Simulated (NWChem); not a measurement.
```json
[
 {"": "A", "SMILES": "OB([SiH3])Cl", "formula": "BSiH4OCl", "geometry optimised at": "PBE0/def2-SVP"},
 {"": "B", "SMILES": "C[S][Al]([F])[Cl]", "formula": "CH3AlClFS", "geometry optimised at": "PBE0/def2-SVP"},
 {"": "C", "SMILES": "C=C1SCC1=O", "formula": "C4H4OS", "geometry optimised at": "PBE0/def2-SVP"},
 {"": "D", "SMILES": "C[Se]Cl", "formula": "CH3ClSe", "geometry optimised at": "PBE0/def2-SVP"}
]
```

Question: Rank by dipole moment, lowest first, as NWChem gives it at B3LYP/6-31G*. Flexible species stand in one conformer each, which need not be the lowest.

Answer: C (1.09 D), A (1.58 D), B (2.11 D), D (2.53 D)
